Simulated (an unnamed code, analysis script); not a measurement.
# MnS: a spin model from a few spirals

Spin spirals of MnS were computed at several wavevectors. Derive the leading couplings by hand from a few of them, and predict one that is withheld.

Method: LDA, PAW set soft_1, in the unnamed code.

The experiments to compare with:

“Single-Crystal and Powder Neutron Diffraction Study of FeXMn1-XS Solid Solutions” (2011, arxiv:1108.4537) reports for MnS, rock salt, by neutron diffraction (x = 0): ordering temperature (Neel temperature) 150 K.

The database entry behind the starting cell differs from later determinations by our own check (an axis about 0.2 % short against later determinations), so it need not match the best structure at ambient conditions.

### 1. The structure

It takes space group Fm-3m (No. 225, cubic). Conventional cell: a = 5.209 Å, b = 5.209 Å, c = 5.209 Å, α = 90.00°, β = 90.00°, γ = 90.00°. Nearest to Mn lie 6 S at 2.60 Å. Nearest to S lie 6 Mn at 2.60 Å. Farther neighbours and most contacts between anions are not listed.

### 2. One of the runs

File input.yaml:

```yaml
crystal:
  lattice:
    - [0.0, 2.6045, 2.6045]
    - [2.6045, 0.0, 2.6045]
    - [2.6045, 2.6045, 0.0]
  atoms:
    - { symbol: Mn, position: [0.0, 0.0, 0.0], spin: 4.05, spin_axis: [1.0, 0.0, 0.0] }
    - { symbol: S, position: [0.5, 0.5, 0.5] }
kpoints:
  mp_grid: { grid: [12, 12, 12] }
hamiltonian:
  xc: lda
  pseudopotentials: { kind: paw, paw: { folder: soft_1 }, xc_functional: pbe }
scf:
  occupations: { method: fermi_dirac, width: 0.05 }
  max_iter: 120
  convergence: { dr2_threshold: 1.0e-08 }
  lower_state_search: "off"
basis:
  ecutwfc: 420.0
magnetization:
  noncollinear: true
  spin_spiral: { q: [0.66666667, 0.33333333, 0.66666667] }
checkpoint:
  read: start
```

The run is started by

```console
> dft run input.yaml --threads 1 --pin off --max-ram 2560MiB --backend cpu --events-out ev --progress --plain --runs-dir out
```

Numbers of over 12 decimals in the logs are rounded to 6 here.

Log:

```text
Warning: checkpoint.read: spin treatment differs: saved collinear, current noncollinear; the saved charge density seeds this run and the saved magnetisation is carried along the axis that this deck's starting moments share; the saved density holds an absolute magnetisation of 4.5e0 μB; saved orbitals and DFT+U occupations are not carried; the saved PAW projector densities are carried along that axis
[...]
E_nonlocal   = 506.971694
  E_hartree    = 1027.118777
  E_xc         = -193.333226
  E_vxc        = -218.036287  (∫ρ·V_xc dr)
  E_paw        = -1851.618588  (= ΣΔE_a)
  E_vpaw       = -367.486908  (= ΣTr[D̂ρ^β])
  E_aug_tail   = 0.000084  (compensation charges beyond the density's cutoff)
  E_ewald      = -1925.114175
  E_core_change = 0.537151  (= ΣΔE_core)
  E_smearing   = -0.002589  (= −TS)
  E_closure    = 0.000000  (closes the sum)
  Σ components = -4711.181305   (vs F -4711.181305, Δ=0.00e0)
[key lines of the parts left out:]
SCF converged after 8 iterations
Magnetization: |M| = 3.8133 μB,  M = (+3.8133, -0.0000, +0.0000) μB
Free energy (F): -4711.181305 eV
Fermi energy:    10.017610 eV
```

Wall time 2.1 min (1 thread of Arm Neoverse V2, shared host); peak memory 1.1 GiB.

### 3. The energies

All runs are this input with another q; energies count from q = 0, for the one Mn atom of the cell, with the moments at 90° to the axis. The moment in the atom's sphere stays within 3 % of 4.05 μB.

| q (reciprocal lattice) | E(q) − E(0) (meV) |
| --- | --- |
| (0.167, 0, 0.167) | -27.28 |
| (0.333, 0, 0.333) | -34.69 |
| (0.5, 0, 0.5) | -11.64 |
| (0.667, 0.333, 0.667) | -57.03 |
| (0.333, 0.333, 0.5) | -81.54 |
| (0.167, 0.167, 0.333) | -51.18 |
| (0.333, 0.333, 0.333) | ? |
| (0.5, 0.5, 0.5) | -104.69 |

Wanted: the energy at q = (0.333, 0.333, 0.333).

### 4. The model

With E = −Σ J_ij e_i·e_j over ordered pairs of unit vectors, a spiral of cone angle θ has e_i·e_j = cos²θ + sin²θ cos(2π q·n) for atoms a lattice vector n apart. So E(q) − E(0) = sin²θ Σ_shells J_s c_s(q), with c_s(q) = Σ_n [1 − cos(2π q·n)] over the vectors of shell s; here sin²θ = 1.

The nearest 2 shells of Mn: 12 atoms at 3.68 Å and 6 atoms at 5.21 Å.

| q | c_1 | c_2 |
| --- | --- | --- |
| (0.167, 0, 0.167) | 4 | 3 |
| (0.333, 0, 0.333) | 12 | 3 |
| (0.5, 0, 0.5) | 16 | 0 |
| (0.667, 0.333, 0.667) | 15 | 6 |
| (0.333, 0.333, 0.5) | 12 | 9 |
| (0.167, 0.167, 0.333) | 7 | 6 |
| (0.333, 0.333, 0.333) | 9 | 9 |
| (0.5, 0.5, 0.5) | 12 | 12 |

### 5. Solving for the couplings

2 wavevectors fix 2 couplings:

- 16 J_1 + 0 J_2 = -11.64 meV, at q = (0.5, 0, 0.5)
- 12 J_1 + 12 J_2 = -104.69 meV, at q = (0.5, 0.5, 0.5)

The solution is J_1 = -0.728 meV and J_2 = -8.00 meV. The other points test it:

| q | from the model (meV) | computed (meV) |
| --- | --- | --- |
| (0.167, 0, 0.167) | -26.90 | -27.28 |
| (0.333, 0, 0.333) | -32.72 | -34.69 |
| (0.667, 0.333, 0.667) | -58.89 | -57.03 |
| (0.333, 0.333, 0.5) | -80.70 | -81.54 |
| (0.167, 0.167, 0.333) | -53.07 | -51.18 |

At the withheld point, 9 × (-0.728) + 9 × (-8.00) = -78.5 meV.

### 6. An ordering temperature

In mean field, classical unit spins order at k_BT = (2/3) J(q*), where J(q) = J(0) − Σ J_s c_s(q) and q* makes it largest. Here J(0) = 12 × (-0.728) + 6 × (-8.00) = -56.7 meV. On a grid of twelfths the sum Σ J_s c_s is lowest, -105 meV, at q* = (0, 0, 0.5) (or a point equivalent to it), so J(q*) = 47.98 meV. T = 2 × 47.98 / (3 × 0.08617) = 371 K.

### 7. Summary of results

- predicted at the withheld point: -78.5 meV
- computed there: -77.7 meV
- J_1: -0.728 meV
- J_2: -8.00 meV
- mean-field temperature by hand: 371 K

In words: The model predicts -78.5 meV at the withheld point, and the run gave -77.7 meV, a miss of 0.75 % of the energy range. The points that fix the couplings were chosen among well-conditioned sets, weighing the miss at the visible test points against simple coefficients; there 2 shells miss by up to 2.0 meV, 1.9 % of the range. A least-squares fit of 5 shells to the points with a result, r.m.s. miss 0.58 meV, gives J_1 = -0.683 and J_2 = -8.04 meV and 378 K. Mean field leaves out fluctuations and runs high. No spin–orbit coupling is included. Without a U, semilocal functionals delocalise the d or f electrons of such compounds, which shrinks moments, overestimates superexchange, narrows or closes the gap and can change the order. Energies are free energies at a smearing of 0.05 eV, and with partly filled levels differences shift, at times strongly, as the smearing goes to zero. In doubt: the program's search for lower states was switched off, so a lower magnetic state than those reached may exist.

Calculation against experiment:

```
                quantity  measured  mean field, by hand
ordering temperature (K)       150       371 (+147.5 %)
```

Measured values from arxiv:1108.4537 (2011).

**Verdict.** The ordering temperature is off by +147.5 %: a clear miss. Mean-field temperatures run high for given couplings and spin length. No cell relaxation is part of this session.

[Logs and program files are shortened in this print: banners, set-up blocks, solver, clock and traceback lines can be left out without a mark of their own.]

[Logs are printed without paths, hosts, clocks, repeated set-up lines and the standing remarks that a program may print on its own settings, such as how far it seeks lower states.]

[Hosts, paths, dates, database ids (printed as entryN), source tags and the programs' standing remarks are cut or masked in the printed files.]
